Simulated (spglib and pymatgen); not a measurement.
# Cd2P3I: one structure

```
CELL_PARAMETERS angstrom
      4.19428    -4.71209     0.00000
      4.19428     4.71209     0.00000
     -1.25885     0.00000     7.53770
ATOMIC_POSITIONS crystal
  Cd 0.10684 0.39488 0.28131
  Cd 0.89316 0.60512 0.71869
  Cd 0.60512 0.89316 0.21869
  Cd 0.39488 0.10684 0.78131
  P  0.80609 0.19391 0.75000
  P  0.19391 0.80609 0.25000
  P  0.84603 0.93531 0.54150
  P  0.15397 0.06469 0.45850
  P  0.06469 0.15397 0.95850
  P  0.93531 0.84603 0.04150
  I  0.38049 0.61951 0.75000
  I  0.61951 0.38049 0.25000
```

Question: Give the reciprocal lattice vectors (with 2π) and the volume of the Brillouin zone.

Answer: rows in 1/Å:
```
 0.7490  -0.6667   0.1251
 0.7490   0.6667   0.1251
 0.0000   0.0000   0.8336
```

Zone volume 0.8325 Å⁻³.

Question: How many irreducible k-points remain of a Γ-centred 6×6×5 mesh, with time reversal?

Answer: 55 of 180.

Coordinates from mp-29244 of the Materials Project (computed, not measured). Worked out with spglib and pymatgen to 0.01 Å.
